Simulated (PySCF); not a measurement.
Gas-phase reaction: (CH3)3Si + 5 CH3SiH3 → 3 Si2H5 + 4 C2H6

Method: PySCF energies (xtb for GFN2) plus ideal-gas RRHO corrections (1 bar). † marks an energy on the PBE0/def2-TZVP geometry and frequencies; other levels use their own. Open shells (unrestricted): (CH3)3Si (multiplicity 2), Si2H5 (multiplicity 2); the rest are closed-shell singlets. GFN2 has no spin-polarisation term. (CH3)3Si, Si2H5: computed as isolated molecules; such fragments, hydroxides, amides, oligomers or adducts are transient or little studied in the gas. The harmonic model lacks anharmonicity and excited electronic states, which grow with temperature; levels with a mode under 35 cm⁻¹ are left out. Internal rotation in (CH3)3Si, CH3SiH3, Si2H5, C2H6 is treated as a harmonic vibration of one conformer, which makes the entropy rough.

ΔH° and ΔS° at 298 K: GFN2-xTB 264 kJ, 162 J/K; HF/def2-TZVP† 368 kJ, 172 J/K; PBE0/def2-TZVP 406 kJ, 172 J/K; LDA/def2-TZVP† 450 kJ, 172 J/K; ωB97M-V/def2-TZVP† 481 kJ, 172 J/K.

**Question.** With the heat capacities included, give log10 K (1 bar) at 1000, 1200, 1400, 1800, 2500 K from GFN2-xTB, HF/def2-TZVP†, PBE0/def2-TZVP, LDA/def2-TZVP†, ωB97M-V/def2-TZVP†.

**Answer.** 
```csv
T (K),GFN2-xTB,HF/def2-TZVP†,PBE0/def2-TZVP,LDA/def2-TZVP†,ωB97M-V/def2-TZVP†
1000,-6.0,-10.9,-12.9,-15.1,-16.7
1200,-3.9,-7.8,-9.5,-11.4,-12.7
1400,-2.4,-5.7,-7.1,-8.8,-9.9
1800,-0.4,-2.9,-4.0,-5.3,-6.2
2500,1.4,-0.3,-1.1,-2.0,-2.6
```
